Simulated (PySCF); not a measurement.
Gas-phase reaction: 2 BH₃ → B₂H₆

Method: PySCF energies (xtb for GFN2) plus ideal-gas RRHO corrections (1 bar). † marks an energy on the PBE0/def2-TZVP geometry and frequencies; other levels use their own. All species are closed-shell singlets. B3LYP is the form with VWN-RPA correlation. The harmonic model lacks anharmonicity and excited electronic states, which grow with temperature; levels with a mode under 35 cm⁻¹ are left out.

ΔH° and ΔS° at 298 K: B3LYP/def2-TZVP† -146 kJ, -144 J/K; GFN2-xTB -55 kJ, -143 J/K; M06-2X/def2-TZVP† -161 kJ, -144 J/K.

With the heat capacities included, give log10 K (1 bar) at 600, 1000, 1400, 1600, 2500 K from B3LYP/def2-TZVP†, GFN2-xTB, M06-2X/def2-TZVP†.


```csv
T (K),B3LYP/def2-TZVP†,GFN2-xTB,M06-2X/def2-TZVP†
600,5.1,-2.8,6.4
1000,0.0,-4.7,0.8
1400,-2.1,-5.4,-1.6
1600,-2.8,-5.6,-2.3
2500,-4.3,-6.0,-4.0
```
